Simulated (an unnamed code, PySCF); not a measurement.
Molecule: bromo(trihydroxy)silane, sum formula H3SiO3Br (charge 0, singlet). 
Coordinates optimised at B3LYP-D3(BJ)/def2-TZVP (unnamed code):
```
Si
O 1 1.6237
H 2 0.9607 1 118.73
O 1 1.6237 2 109.65 3 66.22
H 4 0.9607 1 118.73 2 -173.34
O 1 1.6237 2 109.65 3 -173.34
H 6 0.9607 1 118.73 2 66.22
Br 1 2.2457 2 109.29 3 -53.56
```

Dipole moments at this geometry, in debye (magnitudes).

| level | program | dipole (D) |
|---|---|---|
| HF/def2-TZVPD | PySCF | 0.57 |
| SVWN5/def2-TZVPD | PySCF | 0.41 |
| B97M-V/def2-TZVPD | unnamed code | 0.37 |
| B3LYP/def2-TZVPD | unnamed code | 0.46 |
| PBE0/def2-TZVPD | unnamed code | 0.43 |
| r2SCAN0/def2-TZVPD | unnamed code | 0.43 |
| M06-2X/def2-TZVPD | PySCF | 0.49 |
| wB97M-V/def2-TZVPD | unnamed code | 0.44 |
| wB97X-V/def2-TZVPD | unnamed code | 0.45 |
| CCSD(T)/def2-SVPD | unnamed code | 0.53 |
